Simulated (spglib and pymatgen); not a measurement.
```yaml
crystal:
  lattice:
    - [2.05980, -4.92074, 0.00000]
    - [2.05980, 4.92074, 0.00000]
    - [0.00000, 0.00000, 6.58607]
  atoms:
    - { symbol: Lu, position: [0.57514, 0.42486, 0.25000] }
    - { symbol: Lu, position: [0.42486, 0.57514, 0.75000] }
    - { symbol: Ga, position: [0.86070, 0.13930, 0.05261] }
    - { symbol: Ga, position: [0.13930, 0.86070, 0.94739] }
    - { symbol: Ga, position: [0.13930, 0.86070, 0.55261] }
    - { symbol: Ga, position: [0.86070, 0.13930, 0.44739] }
    - { symbol: Ni, position: [0.29205, 0.70795, 0.25000] }
    - { symbol: Ni, position: [0.70795, 0.29205, 0.75000] }
```

Q: Give it as an XYZ file.

A: 
```xyz
8
Lattice="2.0598 -4.9207 0.0000 2.0598 4.9207 0.0000 0.0000 0.0000 6.5861" Properties=species:S:1:pos:R:3 pbc="T T T"
Lu     2.0598    -0.7395     1.6465
Lu     2.0598     0.7395     4.9396
Ga     2.0598    -3.5498     0.3465
Ga     2.0598     3.5498     6.2396
Ga     2.0598     3.5498     3.6395
Ga     2.0598    -3.5498     2.9465
Ni     2.0598     2.0465     1.6465
Ni     2.0598    -2.0465     4.9396
```

Structure: Materials Project mp-1025552, relaxed with DFT. Analysis: spglib and pymatgen, 0.01 Å.
